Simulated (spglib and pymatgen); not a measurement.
Simulated powder pattern, Co Kα, λ = 1.79026 Å (kinematic, ideal powder, no thermal factors, no anomalous dispersion; the 14 strongest lines at most, above 1 %, up to 2θ = 90°):

```json
[
 {"2θ (°)": "14.08", "I/Imax (%)": "18"},
 {"2θ (°)": "29.21", "I/Imax (%)": "100"},
 {"2θ (°)": "36.32", "I/Imax (%)": "28"},
 {"2θ (°)": "38.49", "I/Imax (%)": "60"},
 {"2θ (°)": "39.14", "I/Imax (%)": "38"},
 {"2θ (°)": "43.14", "I/Imax (%)": "19"},
 {"2θ (°)": "46.72", "I/Imax (%)": "85"},
 {"2θ (°)": "52.31", "I/Imax (%)": "50"},
 {"2θ (°)": "61.04", "I/Imax (%)": "27"},
 {"2θ (°)": "65.02", "I/Imax (%)": "24"},
 {"2θ (°)": "66.79", "I/Imax (%)": "24"},
 {"2θ (°)": "70.06", "I/Imax (%)": "18"},
 {"2θ (°)": "86.86", "I/Imax (%)": "18"},
 {"2θ (°)": "88.07", "I/Imax (%)": "22"}
]
```

Task: To which candidate does the pattern belong?
A) LaSi3Rh, I4mm (No. 107), a = b = 4.2697 Å, c = 9.8693 Å, α = β = γ = 90.00°
B) La(SiAu)2, I4/mmm (No. 139), a = b = 4.3838 Å, c = 10.1866 Å, α = β = γ = 90.00°
C) LaCoSi3, I4mm (No. 107), a = b = 4.1645 Å, c = 9.6407 Å, α = β = γ = 90.00°
D) LaCoSi, P4/nmm, origin choice 1 (No. 129), a = b = 4.0611 Å, c = 7.3043 Å, α = β = γ = 90.00°

Result: D, LaCoSi, P4/nmm, origin choice 1 (No. 129), a = b = 4.0611 Å, c = 7.3043 Å, α = β = γ = 90.00°

Other candidates: La(SiAu)2, DFT-relaxed, Materials Project mp-11859; LaSi3Rh, DFT-relaxed, Materials Project mp-1070124; LaCoSi3, DFT-relaxed, Materials Project mp-1068559.

The structure is the DFT-relaxed one (GGA, GGA+U or r2SCAN) of Materials Project entry mp-1018740. Analysis: spglib and pymatgen, 0.01 Å.
